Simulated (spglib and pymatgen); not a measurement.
# Yb₄Ge₆Ir₇: one structure

```
Yb4Ge6Ir7
1.0
   -4.17295     4.17295     4.17295
    4.17295    -4.17295     4.17295
    4.17295     4.17295    -4.17295
Yb Ge Ir
4 6 7
Cartesian
  2.08647   2.08647   2.08647
 -2.08647   2.08647   2.08647
  2.08647   2.08647  -2.08647
  2.08647  -2.08647   2.08647
  0.00000   5.70308   0.00000
  0.00000   2.64281   0.00000
  2.64281   0.00000   0.00000
  5.70308   0.00000   0.00000
  0.00000   0.00000   5.70308
  0.00000   0.00000   2.64281
  4.17295   2.08647   0.00000
  0.00000   2.08647   4.17295
  2.08647   0.00000   4.17295
  2.08647   4.17295   0.00000
  0.00000   4.17295   2.08647
  4.17295   0.00000   2.08647
  0.00000   0.00000   0.00000
```

### Question
Give the reciprocal lattice vectors (with 2π) and the volume of the Brillouin zone.

### Answer
rows in 1/Å:
```
0.0000  0.7528  0.7528
0.7528  0.0000  0.7528
0.7528  0.7528  0.0000
```

Zone volume 0.8534 Å⁻³.

### Question
How many irreducible k-points remain of a Γ-centred 4×4×4 mesh, with time reversal?

### Answer
8 of 64.

The structure is the DFT-relaxed one (GGA, GGA+U or r2SCAN) of Materials Project entry mp-17578. By spglib and pymatgen, symprec 0.01 Å.
